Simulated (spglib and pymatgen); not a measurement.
# Nd$_{2}$O$_{3}$: a form to analyse

Space group P-3m1 (No. 164); a = 3.8472 Å, b = 3.8472 Å, c = 6.0204 Å, α = 90.00°, β = 90.00°, γ = 120.00°

```
atom  site  symmetry       x       y       z
----  ----  --------  ------  ------  ------
Nd      2d       3m.  0.3333  0.6667  0.2479
O       2d       3m.  0.6667  0.3333  0.3548
O       1a      -3m.  0.0000  0.0000  0.0000
```

**Question.** List the spots of the zero-order Laue zone for the beam along [1 -1 0].

**Answer.** one of each Friedel pair, out to 1.00 1/Å (kinematic intensities, thin crystal, no double diffraction; above 0.5 % of the strongest):

```
hkl     g (1/Å)  d (Å)  I (%)
------  -------  -----  -----
002       0.332  3.010    100
003       0.498  2.007    4.1
110       0.520  1.924     93
112       0.617  1.621     34
1 1 -2    0.617  1.621     34
004       0.664  1.505     27
113       0.720  1.389    2.0
1 1 -3    0.720  1.389    2.0
005       0.831  1.204    0.8
114       0.844  1.185     16
1 1 -4    0.844  1.185     16
115       0.980  1.021    0.5
1 1 -5    0.980  1.021    0.5
006       0.997  1.003    7.0
```

Structure: Materials Project mp-2763, relaxed with DFT. By spglib and pymatgen, symprec 0.01 Å.
